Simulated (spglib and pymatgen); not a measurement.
```
PrGeAu
1.0
    4.46566     0.00000     0.00000
   -2.23283     3.86738     0.00000
    0.00000     0.00000     8.02875
Pr Ge Au
2 2 2
Cartesian
  0.00000   0.00000   6.02726
  0.00000   0.00000   2.01289
  2.23283   1.28913   7.81992
  0.00000   2.57825   3.80555
  2.23283   1.28913   4.13721
  0.00000   2.57825   0.12284
```

Q: Find the space group, the conventional cell and the occupied Wyckoff positions.

A: Hexagonal, point group 6mm, Pearson symbol hP6; the primitive cell holds 6 atoms. Sites, in one of the equivalent choices of origin:

Space group P6₃mc (No. 186); a = b = 4.4657 Å, c = 8.0288 Å, α = β = 90.00°, γ = 120.00°

```tsv
atom	site	symmetry	x	y	z
Pr	2a	3m.	0.0000	0.0000	0.2507
Ge	2b	3m.	0.3333	0.6667	0.4740
Au	2b	3m.	0.3333	0.6667	0.0153
```

Structure: Materials Project mp-1019094, relaxed with DFT. Analysis: spglib and pymatgen, 0.01 Å.
